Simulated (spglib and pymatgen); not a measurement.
Data:

```
Mo2PbSe2O11
1.0
    8.09906     0.00000     0.00000
    3.29432     7.68223     0.00000
    3.78703    -0.41727     8.15880
Mo Pb Se O
4 2 4 22
Direct
  0.72840   0.37630   0.80510
  0.27160   0.62370   0.19490
  0.72120   0.96760   0.04510
  0.27880   0.03240   0.95490
  0.57200   0.22540   0.47310
  0.42800   0.77460   0.52690
  0.74870   0.55380   0.14410
  0.25130   0.44620   0.85590
  0.76080   0.77410   0.68730
  0.23920   0.22590   0.31270
  0.94630   0.38980   0.78510
  0.05370   0.61020   0.21490
  0.77810   0.28780   0.61770
  0.22190   0.71220   0.38230
  0.73060   0.17080   0.92350
  0.26940   0.82920   0.07650
  0.64050   0.62940   0.71980
  0.35950   0.37060   0.28020
  0.59390   0.52130   0.06800
  0.40610   0.47870   0.93200
  0.94380   0.80780   0.92200
  0.05620   0.19220   0.07800
  0.75800   0.02540   0.20480
  0.24200   0.97460   0.79520
  0.62120   0.78060   0.18860
  0.37880   0.21940   0.81140
  0.60100   0.90730   0.87120
  0.39900   0.09270   0.12880
  0.66450   0.49320   0.34000
  0.33550   0.50680   0.66000
  0.68040   0.89230   0.54790
  0.31960   0.10770   0.45210
```

### Question
Determine the space group and list the independent atoms.

### Answer
Triclinic, point group -1, Pearson symbol aP32; the primitive cell holds 32 atoms. Sites, in one of the equivalent choices of origin:

Space group P-1 (No. 2); a = 8.0991 Å, b = 8.3588 Å, c = 9.0045 Å, α = 82.93°, β = 65.13°, γ = 66.79°

| atom | site | symmetry | x | y | z |
|---|---|---|---|---|---|
| Mo | 2i | 1 | 0.2716 | 0.6237 | 0.1949 |
| Mo | 2i | 1 | 0.2788 | 0.0324 | 0.9549 |
| Pb | 2i | 1 | 0.5720 | 0.2254 | 0.4731 |
| Se | 2i | 1 | 0.7487 | 0.5538 | 0.1441 |
| Se | 2i | 1 | 0.2392 | 0.2259 | 0.3127 |
| O | 2i | 1 | 0.0537 | 0.6102 | 0.2149 |
| O | 2i | 1 | 0.2219 | 0.7122 | 0.3823 |
| O | 2i | 1 | 0.2694 | 0.8292 | 0.0765 |
| O | 2i | 1 | 0.3595 | 0.3706 | 0.2802 |
| O | 2i | 1 | 0.5939 | 0.5213 | 0.0680 |
| O | 2i | 1 | 0.0562 | 0.1922 | 0.0780 |
| O | 2i | 1 | 0.7580 | 0.0254 | 0.2048 |
| O | 2i | 1 | 0.3788 | 0.2194 | 0.8114 |
| O | 2i | 1 | 0.3990 | 0.0927 | 0.1288 |
| O | 2i | 1 | 0.6645 | 0.4932 | 0.3400 |
| O | 2i | 1 | 0.3196 | 0.1077 | 0.4521 |

The structure is the DFT-relaxed one (GGA, GGA+U or r2SCAN) of Materials Project entry mp-1204412. Worked out with spglib and pymatgen to 0.01 Å.
